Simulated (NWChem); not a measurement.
Isomers of C2H3BFNO, each optimised at PBE0/def2-SVP with NWChem, gas phase unless a solvent is named. Flexible species stand in one conformer each, which need not be the lowest.  Relative energies count from the lowest isomer at each level and are electronic, without zero-point energy, on those geometries.

A: CB(F)OC#N
B: N#CCB(O)F
C: FB1CN=CO1

```csv
quantity,A,B,C
"relative energy, PBE0/def2-SVP (kcal/mol)",19.9,0.0,8.1
"relative energy, PBE/def2-TZVP (kcal/mol)",19.5,0.0,11.2
"relative energy, Hartree-Fock/def2-TZVP (kcal/mol)",20.4,0.0,19.1
"relative energy, LDA (Slater exchange, VWN5)/def2-TZVP (kcal/mol)",20.0,0.0,3.4
"dipole (D), PBE0/def2-SVP",4.51,1.72,0.24
```
